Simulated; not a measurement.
## Stack of 1T-IrSeTe under 2H-TaSTe, shifted by two thirds of the diagonal in a perpendicular field

Aim: how the stack of 1T-IrSeTe under 2H-TaSTe, shifted by two thirds of the diagonal screens a field along its normal, and what the field does to its bands. A positive field points along +c.

Calculated with an electronic-structure code; plane-wave DFT, LDA, built-in PAW.

**1. The starting structure**

The cell holds 6 atoms: 2 Te, 1 Ir, 1 Se, 1 Ta and 1 S. Cell: a = 3.671 Å, b = 3.671 Å, c = 50.351 Å, α = 90.0°, β = 90.0°, γ = 120.0°. Regions: layer 1: 1T-IrSeTe, 3 atoms (1 Te, 1 Ir and 1 Se); layer 2: 2H-TaSTe, 3 atoms (1 Te, 1 Ta and 1 S). Vacuum lies along c.

**2. Relaxation**

The starting cell is a guess, so the in-plane lattice and the atoms are relaxed first, with the slab cut off from its images along the normal.

input.yaml reads:

```yaml
crystal:
  lattice:
    - [3.6712835, 0.0, 0.0]
    - [-1.83564175, 3.1794247755, 0.0]
    - [0.0, 0.0, 50.3512430604]
  atoms:
    - { symbol: Te, position: [0.6666666667, 0.3333333333, 0.4041608263] }
    - { symbol: Ir, position: [0.0, 0.0, 0.4361627049], spin: 1.0 }
    - { symbol: Se, position: [0.3333333333, 0.6666666667, 0.4618124123] }
    - { symbol: Te, position: [0.0, 0.0, 0.5253659574] }
    - { symbol: Ta, position: [0.6666666667, 0.3333333333, 0.5657095507], spin: 1.0 }
    - { symbol: S, position: [0.0, 0.0, 0.5958391737] }
  periodic: [true, true, false]
magnetization:
  spin_polarized: true
kpoints:
  mp_grid: { grid: [12, 12, 1] }
hamiltonian:
  xc: lda
scf:
  occupations: { method: fermi_dirac, width: 0.05 }
  convergence: { dr2_threshold: 1.0e-09 }
relax:
  f_tol: 0.004
  max_steps: 90
  cell: {}
output:
  write_potential: true
  write_density: true
  volumetric_format: npy
```

Started as:

```console
$ dft run input.yaml --threads 4 --pin off --max-ram 12288MiB --backend cpu --events-out ev --progress --plain --runs-dir out
```

Numbers of over 12 decimals in the logs are rounded to 6 here.

What it wrote:

```text
Warning: relax.cell: scf.convergence.dr2_threshold = 1e-9 eV is looser than the 1.55371441752e-10 eV advised for a relaxation that steers and ends on the stress (1e-10 eV for each atom of the cell: 6, times the square of relax.cell.stress_2d_tol = 0.05 N/m over 19.7 Å (the atoms' height at the walk's start and 5 Å past either face), 2.544e-2 GPa, over a crystal's default 0.05). What an SCF threshold leaves in a stress goes as its square root, and in the free energy as the threshold itself, and one threshold admits the most on a small cell: [figures from the program's tests cut] Set scf.convergence.dr2_threshold to 1.55371441752e-10 eV or tighter. [rest of the remark cut]
Engine: dft, x86_64-unknown-linux-gnu
Pseudopotentials: kind: paw
Pseudopotential: Te, paw, valence charge 16, recommended cutoff 420 eV (normal), Te.paw
Pseudopotential: Ir, paw, valence charge 17, recommended cutoff 420 eV (normal), Ir.paw
Pseudopotential: Se, paw, valence charge 16, recommended cutoff 420 eV (normal), Se.paw
Pseudopotential: Ta, paw, valence charge 13, recommended cutoff 420 eV (normal), Ta.paw
Pseudopotential: S, paw, valence charge 6, recommended cutoff 420 eV (normal), S.paw
Functional definition: SPW92
  exchange = slater_x
  correlation = pw_c
Crystal: 6 atoms, lattice volume = 587.728 Å³
Basis set: ecut = 420 eV, 11437 PW (Γ)
Bands: 52, of which v1, the nominal top of the filled ones, is band 42 counted from 1 (41 counted from 0)
Symmetry: 6 space group operations
Space group: P3m1 (ITA 156), of the structure as read, at distance tolerance 8.4e-5 Å
Magnetic group: BNS 156.49 (UNI 1279), of the structure as read, at distance tolerance 8.4e-5 Å
k-points: 19 of 144 (time reversal used)
Non-local potential: Te, projectors of the file, l = 0: 2, l = 1: 2, l = 2: 2, l = 3: 2
Non-local potential: Ir, projectors of the file, l = 0: 3, l = 1: 2, l = 2: 2, l = 3: 1
Non-local potential: Se, projectors of the file, l = 0: 2, l = 1: 2, l = 2: 3, l = 3: 1
Non-local potential: Ta, projectors of the file, l = 0: 3, l = 1: 2, l = 2: 2, l = 3: 1
Non-local potential: S, projectors of the file, l = 0: 2, l = 1: 2, l = 2: 2
PAW form: soft (Blöchl's): semilocal exchange-correlation on the pseudo side does not see the compensation charge
PAW frozen core: Te, regenerated for the run's functional, and the local potential with it (the file was generated under x = pbe(κ = 0.804, μ = 0.219515), c = pbe(β = 0.066725))
PAW frozen core: Ir, regenerated for the run's functional, and the local potential with it (the file was generated under x = pbe(κ = 0.804, μ = 0.219515), c = pbe(β = 0.066725))
PAW frozen core: Se, regenerated for the run's functional, and the local potential with it (the file was generated under x = pbe(κ = 0.804, μ = 0.219515), c = pbe(β = 0.066725))
PAW frozen core: Ta, regenerated for the run's functional, and the local potential with it (the file was generated under x = pbe(κ = 0.804, μ = 0.219515), c = pbe(β = 0.066725))
PAW frozen core: S, regenerated for the run's functional, and the local potential with it (the file was generated under x = pbe(κ = 0.804, μ = 0.219515), c = pbe(β = 0.066725))
PAW one-centre angular grid: Te, 590 points (default); XC on 64 Gauss nodes
PAW one-centre angular grid: Ir, 590 points (default); XC on 64 Gauss nodes
PAW one-centre angular grid: Se, 590 points (default); XC on 64 Gauss nodes
PAW one-centre angular grid: Ta, 590 points (default); XC on 64 Gauss nodes
PAW one-centre angular grid: S, 110 points (default); XC on 64 Gauss nodes
Initial density: superposition of atomic densities (neutral atoms: chi_scale 0, normalization atom)
Starting moments: Σ|m| = 2 μB on 2 of 6 sites
Initial wavefunctions: pseudopotential atomic-orbital guess
Functional: x = slater, c = lda
SCF iter   1: F=—  HF=-41254.652759 eV  |F-HF|=—  |Δ(HF+E_count)|=         —  Δρ=1.02e-2 (↑1.02e-2 ↓9.24e-3)  dr2=6.58e0  dr2_m=8.36e-2  M=1.190 μB ∫|m|=1.341 μB  β_m=0.30  ethr=3.10e-3  ⟨swp⟩=19.1  Hψ=13191  notcnv=0  defer=4
Mixer restart at iter 1: flushing history
preconditioner: auto → LDOS  [metal: Δε(μ)=0.015 eV  Ē_g=8.146 eV  σ=0.050 eV  W_gap=0.07  n_scr=30 (ndim 8)  ℏωp=9.4 eV  f_vac=0.732  D(μ)=4.82/eV (n_scr^D=18)]
spin=Collinear: LDOS preconditioning applied to the charge; magnetization (m = ρ↑ − ρ↓) channel mixes plain (no charge-response kernel on spin).
SCF iter   2: F=—  HF=-41254.520286 eV  |F-HF|=—  |Δ(HF+E_count)|=   1.32e-1  Δρ=7.39e-3 (↑7.39e-3 ↓6.80e-3)  dr2=3.06e0  dr2_m=5.97e-2  M=1.096 μB ∫|m|=1.225 μB  β_m=0.58  ethr=3.10e-3  ⟨swp⟩=2.6  Hψ=2726  notcnv=0  defer=71
SCF iter   3: F=—  HF=-41254.758413 eV  |F-HF|=—  |Δ(HF+E_count)|=   2.38e-1  Δρ=2.40e-3 (↑2.40e-3 ↓1.80e-3)  dr2=8.35e-2  dr2_m=1.64e-2  M=0.774 μB ∫|m|=0.847 μB  β_m=0.72  ethr=3.10e-3  ⟨swp⟩=3.2  Hψ=3291  notcnv=0  defer=71
SCF iter   4: F=—  HF=-41254.826968 eV  |F-HF|=—  |Δ(HF+E_count)|=         —  Δρ=2.37e-3 (↑2.37e-3 ↓2.31e-3)  dr2=5.63e-3  dr2_m=2.86e-2  M=0.358 μB ∫|m|=0.388 μB  β_m=0.72  ethr=9.94e-5  ⟨swp⟩=3.2  Hψ=4278  notcnv=0  defer=73
SCF iter   5: F=—  HF=-41254.824257 eV  |F-HF|=—  |Δ(HF+E_count)|=   2.71e-3  Δρ=1.06e-3 (↑1.06e-3 ↓9.90e-4)  dr2=1.84e-3  dr2_m=5.59e-3  M=0.250 μB ∫|m|=0.266 μB  β_m=0.86  ethr=6.71e-6  ⟨swp⟩=3.1  Hψ=4028  notcnv=0  defer=73
SCF iter   6: F=—  HF=-41254.825273 eV  |F-HF|=—  |Δ(HF+E_count)|=   1.02e-3  Δρ=3.76e-4 (↑3.76e-4 ↓3.65e-4)  dr2=2.03e-4  dr2_m=7.09e-4  M=0.129 μB ∫|m|=0.135 μB  β_m=0.93  ethr=2.19e-6  ⟨swp⟩=3.0  Hψ=3936  notcnv=0  defer=73
SCF iter   7: F=—  HF=-41254.825764 eV  |F-HF|=—  |Δ(HF+E_count)|=   4.91e-4  Δρ=2.09e-4 (↑1.78e-4 ↓2.09e-4)  dr2=2.38e-4  dr2_m=1.79e-4  M=0.065 μB ∫|m|=0.068 μB  β_m=0.96  ethr=2.41e-7  ⟨swp⟩=3.4  Hψ=4459  notcnv=0  defer=73
SCF iter   8: F=—  HF=-41254.825927 eV  |F-HF|=—  |Δ(HF+E_count)|=   1.63e-4  Δρ=6.95e-5 (↑6.95e-5 ↓6.06e-5)  dr2=3.97e-4  dr2_m=6.26e-6  M=0.012 μB ∫|m|=0.013 μB  β_m=0.81  ethr=2.41e-7  ⟨swp⟩=3.0  Hψ=4350  notcnv=0  defer=73
SCF iter   9: F=—  HF=-41254.825899 eV  |F-HF|=—  |Δ(HF+E_count)|=   2.79e-5  Δρ=2.58e-5 (↑2.58e-5 ↓2.04e-5)  dr2=6.68e-5  dr2_m=1.32e-6  M=0.005 μB ∫|m|=0.006 μB  β_m=0.75  ethr=2.41e-7  ⟨swp⟩=2.8  Hψ=3210  notcnv=0  defer=73
SCF iter  10: F=—  HF=-41254.825898 eV  |F-HF|=—  |Δ(HF+E_count)|=   4.66e-7  Δρ=9.54e-6 (↑9.54e-6 ↓7.11e-6)  dr2=2.43e-6  dr2_m=1.65e-7  M=0.002 μB ∫|m|=0.002 μB  β_m=0.69  ethr=7.95e-8  ⟨swp⟩=2.1  Hψ=2607  notcnv=0  defer=73
[...]
relax step   7: F+E_penalty+E_count = -41255.49557933 eV  Δ(F+E_penalty+E_count) = -2.230e-4 eV  max|allowed force component| = 4.612e-3 eV/Å  Δτ_max = 0.0069 Å  P = -0.005 N/m  Ω = 545.492 Å³  energy of the carried Pulay correction = +2.216e-3 eV  fix = [c, alpha, beta]  reactions: c -0.000 N/m  (8 SCF iters, accepted)
[...]
relax step   8: F+E_penalty+E_count = -41255.49558034 eV  Δ(F+E_penalty+E_count) = -1.008e-6 eV  max|allowed force component| = 7.123e-4 eV/Å  Δτ_max = 0.0016 Å  P = -0.001 N/m  Ω = 545.566 Å³  energy of the carried Pulay correction = +2.212e-3 eV  fix = [c, alpha, beta]  reactions: c -0.000 N/m  (7 SCF iters, accepted)
Initial wavefunctions: pseudopotential atomic-orbital guess (no wavefunctions were taken with the density)
iter 1 solved again at ethr=2.60e-7 eV; its pass at ethr=3.10e-3 eV (dr2=2.18e-4 eV) is discarded
SCF iter   1: F=—  HF=-41255.493315 eV  |F-HF|=—  |Δ(HF+E_count)|=         —  Δρ=2.45e-5 (↑2.45e-5 ↓2.45e-5)  dr2=7.61e-6  dr2_m=2.04e-12  M=-0.000 μB ∫|m|=0.000 μB  β_m=0.65  ethr=2.60e-7  ⟨swp⟩=5.6  Hψ=21796  notcnv=0
spin=Collinear: LDOS preconditioning applied to the charge; magnetization (m = ρ↑ − ρ↓) channel mixes plain (no charge-response kernel on spin).
SCF iter   2: F=—  HF=-41255.493380 eV  |F-HF|=—  |Δ(HF+E_count)|=   6.51e-5  Δρ=8.31e-6 (↑8.30e-6 ↓8.31e-6)  dr2=8.33e-7  dr2_m=1.59e-12  M=-0.000 μB ∫|m|=0.000 μB  β_m=0.53  ethr=9.06e-9  ⟨swp⟩=2.7  Hψ=3758  notcnv=0
SCF iter   3: F=—  HF=-41255.493380 eV  |F-HF|=—  |Δ(HF+E_count)|=   1.27e-7  Δρ=2.65e-6 (↑2.65e-6 ↓2.65e-6)  dr2=8.84e-8  dr2_m=6.85e-13  M=-0.000 μB ∫|m|=0.000 μB  β_m=0.57  ethr=9.91e-10  ⟨swp⟩=3.0  Hψ=3479  notcnv=0
SCF iter   4: F=—  HF=-41255.493380 eV  |F-HF|=—  |Δ(HF+E_count)|=   6.13e-8  Δρ=4.45e-7 (↑4.45e-7 ↓4.44e-7)  dr2=4.47e-9  dr2_m=2.58e-13  M=-0.000 μB ∫|m|=0.000 μB  β_m=0.64  ethr=1.05e-10  ⟨swp⟩=2.2  Hψ=3627  notcnv=0
SCF iter   5: F=—  HF=-41255.493380 eV  |F-HF|=—  |Δ(HF+E_count)|=   1.01e-8  Δρ=1.24e-7 (↑1.24e-7 ↓1.24e-7)  dr2=5.13e-10  dr2_m=1.04e-13  M=-0.000 μB ∫|m|=0.000 μB  β_m=0.61  ethr=5.32e-12  ⟨swp⟩=3.5  Hψ=4434  notcnv=0
SCF iter   6: F=-41255.493380 eV  HF=-41255.493380 eV  |F-HF|=1.75e-10  |Δ(HF+E_count)|=  9.53e-10  Δρ=3.70e-8 (↑3.70e-8 ↓3.62e-8)  dr2=9.67e-11  dr2_m=2.79e-14  M=-0.000 μB ∫|m|=0.000 μB  ethr=1.00e-12  ⟨swp⟩=13.7  Hψ=14855  notcnv=0
the starting moments were not kept: the SCF closed with an absolute magnetisation of 1.1e-6 μB, where they sum to 2 μB in size (2 sites). That is at most 0.1 of that sum. Measured as dr2_m measures the in/out step, that magnetisation stands 1.3e-13 eV from none, at or under the dr2_threshold of 1.0e-9 eV: it is no larger than a step whose dr2_m would equal this threshold.
SCF 9 converged in 6 iterations: F = -41255.493380 eV  dr2 = 9.67e-11
relax step   9: F+E_penalty+E_count = -41255.49338032 eV  Δ(F+E_penalty+E_count) = +2.200e-3 eV  max|allowed force component| = 7.709e-4 eV/Å  Δτ_max = 0.0000 Å  P = -0.004 N/m  Ω = 545.566 Å³  fix = [c, alpha, beta]  reactions: c -0.000 N/m  stress off target by 4.39e-3 N/m on what of the cell is left free  SCF on the basis re-selected at this cell (its energy is not comparable with the rows above)  (6 SCF iters)
basis re-selected at this cell: Δ(F+E_penalty+E_count) = +2.200e-3 eV, ΔP = -0.003 N/m vs the last step (what re-selecting the basis moved, of the pressure what is left beyond the Pulay correction that the steps carried, after the strain that the cell walked since its last selection, with what the two solves' SCF thresholds leave and, on support functions, any second-order correction that the steps lacked; it is no measure of the basis error at this ecutwfc). The dense FFT grid was sized anew with the basis: this SCF ran on 24×24×360 points, the steps before it on 25×25×360, so part of this shift can come from that change (see relax.cell in the input reference). [rest of the remark cut]
WARN: The output density's exchange-correlation potential varies sharply where the density is thin. Do not read a vacuum level from v_tot or v_xc, or from such a field of the output density. On a cell that repeats whose density bears no net charge and no dipole along the vacuum's axis use v_es (v_loc + v_h of the components); under efield.dipole_correction with no amplitude use v_es + v_field, which holds any externa [...]
SCF converged after 6 iterations
Magnetization: -0.0000 μB (42.0000 up, 42.0000 down)
Absolute magnetization: 0.0000 μB (∫|ρ↑−ρ↓|, with the PAW one-centre terms)
Spin contamination: 0.0000 ħ² per cell (⟨S²⟩ above its minimum at these occupations)
Per-site moments (μB) at R_I (Å): [(-2.69513391960986e-9, 1.103534), (-2.681604976485922e-9, 0.993685), (-7.742696910654559e-9, 0.993685), (-2.6856252632270645e-8, 1.150297), (-4.4171122802081045e-7, 1.011519), (-8.93973552757873e-8, 1.011519)]
Free energy (F): -41255.493380 eV
Harris-Foulkes:  -41255.493380 eV  (|F-HF|=1.75e-10)
Internal energy: -41255.455957 eV  (E = F + TS)
E sigma→0 (E₀):  -41255.474669 eV
Entropy (-TS):   -0.037423 eV (-6.237 meV/atom)
Fermi energy:    -5.226581 eV
--- Per-component energies (eV) ---
  E_band       = -2675.758443
  E_kinetic    = 1587.025073
  E_local      = -540656.665850  (includes V_loc(G=0)·N_el)
  E_nonlocal   = -1065.807885
  E_hartree    = 269640.167302
  E_xc         = -932.900179
  E_vxc        = -902.692697  (∫ρ·V_xc dr)
  E_paw        = -28520.824100  (= ΣΔE_a)
  E_vpaw       = -917.947697  (= ΣTr[D̂ρ^β])
  E_aug_tail   = -0.000822  (compensation charges beyond the density's cutoff)
  E_ewald      = 258689.152117
  E_core_change = 4.398387  (= ΣΔE_core)
  E_smearing   = -0.037423  (= −TS)
  E_closure    = -0.000000  (closes the sum)
  Σ components = -41255.493380   (vs F -41255.493380, Δ=0.00e0)
--- Forces (eV/Å), atoms counted from 1 ---
  atom   1  Te     0.00000000     0.00000000     0.00031731
  atom   2  Ir    -0.00000000    -0.00000000     0.00040018
  atom   3  Se    -0.00000000    -0.00000000     0.00019768
  atom   4  Te    -0.00000000    -0.00000000    -0.00052084
  atom   5  Ta     0.00000000    -0.00000000     0.00091331
  atom   6  S      0.00000000    -0.00000000    -0.00045297
  max |Σ_I F_I| component: 8.55e-4 eV/Å
--- 2D stress c σ (N/m, compression-positive) ---
       -0.004386       0.000000       0.000000
       -0.000000      -0.004386       0.000000
        0.000000       0.000000      -0.000000
  P = ½ c Tr σ = -0.0044 N/m
--- Band table (eV; the first three rows and the last of 38) ---
  k-point 0 ↑: bands = [... 38 lower, -5.8430, -5.3216, -4.7437, -4.7437, -4.0422, -2.2323, -2.2323, -1.8877, ... 6 higher]
  k-point 1 ↑: bands = [... 38 lower, -5.9416, -5.7555, -4.7181, -4.6205, -4.1758, -2.5731, -2.3399, -2.1626, ... 6 higher]
  k-point 2 ↑: bands = [... 38 lower, -6.2395, -6.1298, -4.7813, -4.7542, -4.6459, -3.4212, -2.6559, -2.4523, ... 6 higher]
  k-point 18 ↓: bands = [... 38 lower, -7.0877, -6.6077, -6.0464, -5.8717, -4.9746, -4.1190, -3.7279, -3.0143, ... 6 higher]
  the weakly bound empty levels are not read free of the cell's end (no_gap_told)
--- Relaxed structure (8 steps of the walk, 7 accepted, 1 SCFs on fresh bases) ---
  F+E_penalty+E_count = -41255.49338032 eV   max|allowed force component| = 7.709e-4 eV/Å   (the final SCF, on the basis selected at the relaxed cell)
  cell:  # Å, volume = 545.5657 Å³
    - [3.537147, 0, 0]
    - [-1.768574, 3.063259, 0]
    - [0, 0, 50.3512430604]
  atoms:
    - { symbol: Te, position: [0.666667, 0.333333, 0.406217] }
    - { symbol: Ir, position: [-1.8503717079240055e-17, -1.2335811384544443e-17, 0.440539] }
    - { symbol: Se, position: [0.333333, 0.666667, 0.465914] }
    - { symbol: Te, position: [-1.8503717079240065e-17, -1.233581138454446e-17, 0.524665] }
    - { symbol: Ta, position: [0.666667, 0.333333, 0.562378] }
    - { symbol: S, position: [-1.8503717079240068e-17, -1.2335811384544467e-17, 0.589338] }
```

It took 5 min on 4 threads of Intel Xeon Platinum 8488C (Sapphire Rapids), shared host; peak memory 1.6 GiB.

The steps of the relaxation:

```tsv
step	energy less that of the first step (eV)	largest force component (eV/Å)	volume (Å³)
1	0.0000	2.2521	587.73
2	-0.5199	0.4613	574.77
3	-0.6558	0.3625	551.57
4	-0.6413	0.2328	548.87
5	-0.6684	0.1116	545.98
6	-0.6695	0.0529	545.13
7	-0.6697	0.0046	545.49
8	-0.6697	0.0007	545.57
9*	-0.6675	0.0008	545.57
```

Relaxation steps marked * repeat the geometry before them on a plane-wave basis chosen anew for their cell, so energy and pressure can jump there. Relaxation step 4 was tried and not accepted.

Forces are held to the 6 operations that the run works with; a distortion that breaks them can't arise in this run.

```tsv
cell as run	before	after	change
a (Å)	3.671	3.537	-3.7 %
b (Å)	3.671	3.537	-3.7 %
```

The atoms that moved most (Å, along periodic axes as changes of fractional coordinates times the final cell, across vacuum about the mean position):

```tsv
atom	dx	dy	dz	length
S6	0.000	0.000	-0.327	0.327
Ir2	0.000	0.000	0.220	0.220
Se3	0.000	0.000	0.207	0.207
Ta5	0.000	0.000	-0.168	0.168
Te1	0.000	0.000	0.104	0.104
Te4	0.000	0.000	-0.035	0.035
```

The relaxed structure:

```xyz
6
Lattice="3.5371 0.0000 0.0000 -1.7686 3.0633 0.0000 0.0000 0.0000 50.3512" Properties=species:S:1:pos:R:3
Te    1.7686    1.0211   20.4535
Ir    0.0000    0.0000   22.1817
Se    0.0000    2.0422   23.4594
Te    0.0000    0.0000   26.4175
Ta    1.7686    1.0211   28.3164
S     0.0000    0.0000   29.6739
```

Numbers from this step:

* energy at zero smearing: -41255.4747 eV

The lattice constant a goes from 3.671 to 3.537 Å.

(Part 1 of 3 ends here.)

[Logs are printed without paths, hosts, clocks, repeated set-up lines and the standing remarks that a program may print on its own settings, such as how far it seeks lower states.]

[Hosts, paths, dates, database ids (printed as entryN), source tags and the programs' standing remarks are cut or masked in the printed files.]

[Maps of the electrostatic potential energy from the program leave out the sawtooth potential of an applied field or a dipole correction, so their vacuum need not be flat; planar profiles and work functions include it.]
